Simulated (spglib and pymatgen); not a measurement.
Input:

```cif
data_As4BrKO6
_chemical_formula_sum 'K1 As4 Br1 O6'
_space_group_name_H-M_alt 'P 1'
_space_group_IT_number 1
_cell_length_a 5.34715
_cell_length_b 5.34715
_cell_length_c 9.23111
_cell_angle_alpha 90.000
_cell_angle_beta 90.000
_cell_angle_gamma 120.000
loop_
_space_group_symop_operation_xyz
  'x, y, z'
loop_
_atom_site_label
_atom_site_type_symbol
_atom_site_fract_x
_atom_site_fract_y
_atom_site_fract_z
_atom_site_occupancy
K1 K 0.00000 0.00000 0.50000 1
As1 As 0.66667 0.33333 0.79220 1
As2 As 0.33333 0.66667 0.20780 1
As3 As 0.33333 0.66667 0.79220 1
As4 As 0.66667 0.33333 0.20780 1
Br1 Br 0.00000 0.00000 0.00000 1
O1 O 0.50000 0.00000 0.31588 1
O2 O 0.50000 0.00000 0.68412 1
O3 O 0.50000 0.50000 0.31588 1
O4 O 0.50000 0.50000 0.68412 1
O5 O 0.00000 0.50000 0.31588 1
O6 O 0.00000 0.50000 0.68412 1
```

**Question.** Determine the space group and list the independent atoms.

**Answer.** Hexagonal, point group 6/mmm, Pearson symbol hP12; the primitive cell holds 12 atoms. Sites, in one of the equivalent choices of origin:

Space group P6/mmm (No. 191); a = b = 5.347 Å, c = 9.231 Å, α = β = 90.00°, γ = 120.00°

| atom | site | symmetry | x | y | z |
|---|---|---|---|---|---|
| K | 1b | 6/mmm | 0.0000 | 0.0000 | 0.5000 |
| As | 4h | 3m. | 0.3333 | 0.6667 | 0.2078 |
| Br | 1a | 6/mmm | 0.0000 | 0.0000 | 0.0000 |
| O | 6i | 2mm | 0.5000 | 0.5000 | 0.3159 |

Structure: Materials Project mp-23083, relaxed with DFT. Analysis: spglib and pymatgen, 0.01 Å.
